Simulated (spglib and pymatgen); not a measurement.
Space group P4/mmm (No. 123); a = 4.1198 Å, b = 4.1198 Å, c = 8.2499 Å, α = 90.00°, β = 90.00°, γ = 90.00°

```csv
atom,site,symmetry,x,y,z
Ca,1a,4/mmm,0.0000,0.0000,0.0000
Sm,1b,4/mmm,0.0000,0.0000,0.5000
B,8t,.m.,0.2004,0.5000,0.2504
B,2h,4mm,0.5000,0.5000,0.4002
B,2h,4mm,0.5000,0.5000,0.1006
```

**Question.** Describe the stacking of atomic layers parallel to (100) and the surface mesh of an ideal cut.

**Answer.** Surface mesh 4.120 Å × 8.250 Å, angle 90.0°, area 33.99 Å². The stacking repeats (up to a lateral shift) every 4.120 Å. Layers (atoms within 0.1 Å grouped), per mesh:

| layer | height (Å) | atoms | gap to next (Å) |
|---|---|---|---|
| 1 | 0.00 | B8 | 1.23 |
| 2 | 1.23 | B2 | 0.83 |
| 3 | 2.06 | Ca Sm | 0.83 |
| 4 | 2.89 | B2 | 1.23 |

The structure is the DFT-relaxed one (GGA, GGA+U or r2SCAN) of Materials Project entry mp-1227050. By spglib and pymatgen, symprec 0.01 Å.
